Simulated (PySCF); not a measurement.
Gas-phase reaction: 2 SiCl + 2 O + Cl2 → 2 SiOCl2

Computed with PySCF and rigid-rotor harmonic-oscillator thermochemistry at 1 bar. † marks an energy on the PBE0/def2-TZVP geometry and frequencies; other levels use their own. CCSD(T) freezes the core. Open shells (unrestricted): SiCl (multiplicity 2, electronic degeneracy 4), O (multiplicity 3, electronic degeneracy 9); the rest are closed-shell singlets. Spin-orbit splitting is ignored; it lowers the true energy and changes the entropy of SiCl, O. SiOCl2: computed as isolated molecules; such fragments, hydroxides, amides, oligomers or adducts are transient or little studied in the gas. CCSD(T) isn't extrapolated to the basis-set limit; its ΔH°(298 K) is -1529.6 kJ in def2-SVP and -1654.5 kJ in def2-TZVPP. The harmonic model lacks anharmonicity and excited electronic states, which grow with temperature; levels with a mode under 35 cm⁻¹ are left out.

```
level                ΔE electronic, kJ  ΔH°(298 K), kJ  ΔS°(298 K), J/K  ΔG°(1400 K), kJ
-------------------  -----------------  --------------  ---------------  ---------------
BLYP/def2-TZVP†                  -1673           -1655             -420            -1064
CCSD(T)/def2-TZVPP†              -1672           -1654             -420            -1063
PBE/def2-SVP                     -1707           -1691             -417            -1105
PBE/def2-TZVP†                   -1739           -1721             -420            -1130
ωB97M-V/def2-TZVP†               -1713           -1696             -420            -1104
```
ΔH° is lowest at PBE/def2-TZVP† and highest at CCSD(T)/def2-TZVPP†. No reference value is set beside these.
